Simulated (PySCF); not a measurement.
Gas-phase reaction: 2 Al(CH3)F2 + CHF = AlCH3 + 2 CH2F + AlF3

Method: PySCF energies plus ideal-gas RRHO corrections (1 bar). † marks an energy on the PBE0/def2-TZVP geometry and frequencies; other levels use their own. MP2 and CCSD(T) freeze the core. 6-31G* has spherical d functions here. Open shells (unrestricted): CH2F (multiplicity 2); the rest are closed-shell singlets. B3LYP is the form with VWN-RPA correlation. Methyl groups turn as free rotors in Al(CH3)F2. Al(CH3)F2, CHF, AlCH3, CH2F: computed as isolated molecules; such fragments, hydroxides, amides, oligomers or adducts are transient or little studied in the gas. MP2 isn't extrapolated to the basis-set limit; its ΔH°(298 K) is 439.0 kJ in def2-SVP and 457.9 kJ in def2-TZVPP. CCSD(T) isn't extrapolated to the basis-set limit; its ΔH°(298 K) is 421.8 kJ in def2-SVP and 442.4 kJ in def2-TZVPP. The harmonic model lacks anharmonicity and excited electronic states, which grow with temperature; levels with a mode under 35 cm⁻¹ are left out.

```
level                ΔE electronic, kJ  ΔH°(298 K), kJ  ΔS°(298 K), J/K  ΔG°(600 K), kJ
-------------------  -----------------  --------------  ---------------  --------------
B3LYP/def2-TZVP†                   419             415              147             326
CCSD(T)/def2-TZVPP†                447             442              147             354
HF/6-31G*                          353             350              145             264
M06-2X/def2-TZVP†                  448             443              147             355
MP2/def2-SVP†                      444             439              147             351
PBE/def2-TZVP†                     413             408              147             320
PBE0/def2-TZVP                     412             407              147             318
r2SCAN/def2-TZVP†                  419             414              147             326
ωB97M-V/def2-TZVP†                 455             451              147             362
```
ΔH° is lowest at HF/6-31G* and highest at ωB97M-V/def2-TZVP†. No reference value is set beside these.
